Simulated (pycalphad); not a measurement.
## Effect of Cu content in Zn-Cu

All values are pycalphad results on the COST 507 light-alloy database (1999) (1 atm), not direct measurements. No gas phase is included, though pure Zn would boil below 1221 K. The database dates from 1999; later assessments differ in places, in temperatures and in the compounds included. Phase fractions are per mole of atoms.

Question: One of these alloys has its liquidus at 1221 K, its solidus at 1190 K, and holds FCC_A1 1.00 at 600 K. Which?
A) Zn-52.72Cu (at.%)
B) Zn-35.15Cu (at.%)
C) Zn-70.3Cu (at.%)

Answer: C, Zn-70.3Cu (at.%). The others: Zn-35.15Cu (at.%), liquidus 1096, solidus 1048; Zn-52.72Cu (at.%), liquidus 1148, solidus 1140

FCC_A1 is fcc.
